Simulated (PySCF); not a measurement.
Gas-phase reaction: GaH3.NH3 = GaH3 + 2 H + NH

Method: PySCF energies plus ideal-gas RRHO corrections (1 bar). † marks an energy on the PBE0/def2-TZVP geometry and frequencies; other levels use their own. MP2 and CCSD(T) freeze the core. 6-31G* has spherical d functions here. Open shells (unrestricted): H (multiplicity 2), NH (multiplicity 3); the rest are closed-shell singlets. Ga: all electrons, no relativistic terms. Adducts (GaH3.NH3) have no counterpoise correction, and HF, PBE, BLYP, B3LYP and PBE0 lack dispersion. GaH3.NH3, GaH3: computed as isolated molecules; such fragments, hydroxides, amides, oligomers or adducts are transient or little studied in the gas. MP2 isn't extrapolated to the basis-set limit. CCSD(T) isn't extrapolated to the basis-set limit.

```tsv
level	ΔH°(298 K), kJ
BLYP/def2-TZVP†	890
CCSD(T)/def2-TZVPP†	___
HF/6-31G*	618
M06-2X/def2-TZVP†	___
MP2/def2-SVP†	886
PBE0/def2-TZVP	___
```

Problem. Complete the blanks.

Solution. 
- CCSD(T)/def2-TZVPP†, ΔH°(298 K), kJ: 910
- M06-2X/def2-TZVP†, ΔH°(298 K), kJ: 921
- PBE0/def2-TZVP, ΔH°(298 K), kJ: 901
